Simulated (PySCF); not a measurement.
Gas-phase reaction: 5 vinylsilane + 3 C2H5 = 5 (CH3)2SiH2 + C6H5 (phenyl)

Energies from PySCF, thermal terms from the rigid-rotor harmonic-oscillator model, ideal gas at 1 bar. † marks an energy on the PBE0/def2-TZVP geometry and frequencies. Open shells (unrestricted): C2H5 (multiplicity 2), C6H5 (phenyl) (multiplicity 2); the rest are closed-shell singlets. B3LYP is the form with VWN-RPA correlation.

ωB97X-V/def2-TZVP† gives ΔH°(298 K) = -948 kJ.

### Question
What do B3LYP/def2-TZVP†, ωB97M-V/def2-TZVP†, LDA/def2-TZVP† give?

### Answer
B3LYP/def2-TZVP†: -860 kJ; ωB97M-V/def2-TZVP†: -945 kJ; LDA/def2-TZVP†: -1093 kJ. For scale, ΔH°(298 K) is -948 kJ at this level, -945 kJ at ωB97M-V/def2-TZVP†, and runs from -1093 to -819 kJ over the 14 levels computed.
